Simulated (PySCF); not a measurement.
H5Si2, SMILES [SiH2-][SiH3], charge -1. Geometry optimised at PBE-D3(BJ)/def2-SVPD.

Computed equilibrium geometry at PBE-D3(BJ)/def2-SVPD (PySCF confirms it by a frequency run) as a Z-matrix, and its point group:
point group Cs.
```
Si
H 1 1.5292
H 1 1.5292 2 101.55
H 1 1.5341 2 101.30 3 104.17
Si 1 2.3808 2 113.58 4 133.51
H 5 1.5578 1 91.52 2 -169.08
H 5 1.5578 6 93.52 1 -91.62
```
Charge -1, spin multiplicity 1.
